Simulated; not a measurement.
The program is run on Mn₃N₂ (I4/mmm, 5 atoms in the cell), and the run fails. The aim is a self-consistent single point with DFT, LDA (PW92), plane waves, default PAW files made with PBE.

Cell that was meant: a = 6.3563 Å, b = 6.3563 Å, c = 6.3563 Å, α = 153.97°, β = 153.97°, γ = 37.14°.

Part of the input:

Input for the program:
```yaml
  spin_polarized: true
scf:
  occupations:
    method: fixed
output:
  forces: true
  eigenvalues: true
```

Output (repeated stretches shortened):

```
Error: inconsistent input (scf.occupations.method, magnetization): a σ = 0 step fill (method: fixed, or a smearing width below the step floor) cannot realise an odd electron count (55) without a locked total moment — the per-k integer fill puts the same N_el/2 bands in each spin channel; set magnetization.spin_polarized: true with magnetization.spin_locking.lock_magnetization: hard and an odd magnetization.initial_magnetization (the unpaired electron then fills one channel), or use a smearing method with a finite width, such as fermi_dirac
```

Problem. From the messages shown, name the fault and mend the input.

Solution. The fault is fixed occupations in a spin-polarised run with a free moment. With fixed occupations the number of electrons in each spin channel has to be given. To fix it, use a smearing, or fix the total moment. The program stopped before any SCF iteration.

The sound input it was made from differs as follows (other fixes are possible):
```diff
-    method: fixed
+    method: cold
+    width: 0.0037 Ry
```

With that input, the run converged in 16 iterations: free energy E − TS (on the zero of these files) -12272.4579 eV; Fermi level (on the code's own zero) 16.18 eV; pressure -20.23 GPa; largest force (vector length) 0.426 eV/Å; size of the cell's spin moment 7.92 μB (DFT, LDA (PW92), plane waves, default PAW files made with PBE).

On the sound input: the starting cell comes from a database of computed structures (which also holds hypothetical and non-ambient phases and stackings), without a prior relaxation at this level. The magnetic order is the one reached from the typed start; others were not searched systematically. The program warned that, by what it read of turns of the moments, another magnetic order lies lower. With a pressure of about -20 GPa the cell is away from its equilibrium volume at this level. The program's pressure includes its estimate of the finite-basis (Pulay) stress. Without the estimate this run gives -20.74 GPa.
